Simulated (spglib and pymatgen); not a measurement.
PbCO₃: a form to analyse

```
CELL_PARAMETERS angstrom
      6.06502     0.00000     0.00000
      0.00000     5.18694     0.00000
      0.00000     0.00000     8.54296
ATOMIC_POSITIONS crystal
  Pb 0.25494 0.25000 0.41607
  Pb 0.74506 0.75000 0.58393
  Pb 0.24506 0.75000 0.91607
  Pb 0.75494 0.25000 0.08393
  C  0.41174 0.25000 0.75789
  C  0.58826 0.75000 0.24211
  C  0.08826 0.75000 0.25789
  C  0.91174 0.25000 0.74211
  O  0.90921 0.03413 0.81825
  O  0.09079 0.96587 0.18175
  O  0.59079 0.96587 0.31825
  O  0.40921 0.03413 0.68175
  O  0.40921 0.46587 0.68175
  O  0.59079 0.53413 0.31825
  O  0.09079 0.53413 0.18175
  O  0.90921 0.46587 0.81825
  O  0.09633 0.75000 0.40902
  O  0.90367 0.25000 0.59098
  O  0.40367 0.25000 0.90902
  O  0.59633 0.75000 0.09098
```

Problem. Compute the reciprocal basis b1, b2, b3 (a_i·b_j = 2π δ_ij).

Solution. rows in 1/Å:
```
1.0360  0.0000  0.0000
0.0000  1.2113  0.0000
0.0000  0.0000  0.7355
```

Zone volume 0.9230 Å⁻³.

Problem. How many irreducible k-points remain of a Γ-centred 6×7×4 mesh, with time reversal?

Solution. 48 of 168.

Structure: Materials Project mp-19893, relaxed with DFT. By spglib and pymatgen, symprec 0.01 Å.
